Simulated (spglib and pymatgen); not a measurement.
Space group C2/m (No. 12); a = 5.706 Å, b = 2.697 Å, c = 5.512 Å, α = γ = 90.00°, β = 119.43°

```csv
atom,site,symmetry,x,y,z
Li,2c,2/m,0.5000,0.5000,0.5000
Cu,2a,2/m,0.0000,0.0000,0.0000
O,4i,m,0.0753,0.5000,0.2521
```

Task: List the spots of the zero-order Laue zone for the beam along [011].

Result: one of each Friedel pair, out to 0.99 1/Å (kinematic intensities, thin crystal, no double diffraction; above 0.5 % of the strongest):

| hkl | g (1/Å) | d (Å) | I (%) |
|---|---|---|---|
| 200 | 0.402 | 2.485 | 100 |
| 1 1 -1 | 0.424 | 2.356 | 4.8 |
| 1 -1 1 | 0.512 | 1.952 | 35 |
| 400 | 0.805 | 1.242 | 8.5 |
| 3 -1 1 | 0.818 | 1.223 | 28 |
| 2 2 -2 | 0.849 | 1.178 | 4.2 |
| 0 2 -2 | 0.851 | 1.176 | 1.2 |
| 5 1 -1 | 0.994 | 1.006 | 0.8 |

Structure: Materials Project mp-9158, relaxed with DFT. By spglib and pymatgen, symprec 0.01 Å.
